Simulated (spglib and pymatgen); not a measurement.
```
CELL_PARAMETERS angstrom
      5.41656     0.00000     0.00000
     -2.70828     4.69088     0.00000
      0.00000     0.00000     8.82737
ATOMIC_POSITIONS crystal
  Tb 0.33333 0.66667 0.43766
  Tb 0.66667 0.33333 0.56234
  Tb 0.66667 0.33333 0.93766
  Tb 0.33333 0.66667 0.06234
  Re 0.00000 0.00000 0.50000
  Re 0.00000 0.00000 0.00000
  Re 0.82924 0.17076 0.25000
  Re 0.17076 0.82924 0.75000
  Re 0.65848 0.82924 0.75000
  Re 0.34152 0.17076 0.25000
  Re 0.82924 0.65848 0.25000
  Re 0.17076 0.34152 0.75000
```

### Question
Compute the reciprocal basis b1, b2, b3 (a_i·b_j = 2π δ_ij).

### Answer
rows in 1/Å:
```
1.1600  0.6697  0.0000
0.0000  1.3394  0.0000
0.0000  0.0000  0.7118
```

Zone volume 1.106 Å⁻³.

### Question
How many irreducible k-points remain of a Γ-centred 5×5×3 mesh, with time reversal?

### Answer
10 of 75.

Coordinates from mp-1102249 of the Materials Project (computed, not measured). By spglib and pymatgen, symprec 0.01 Å.
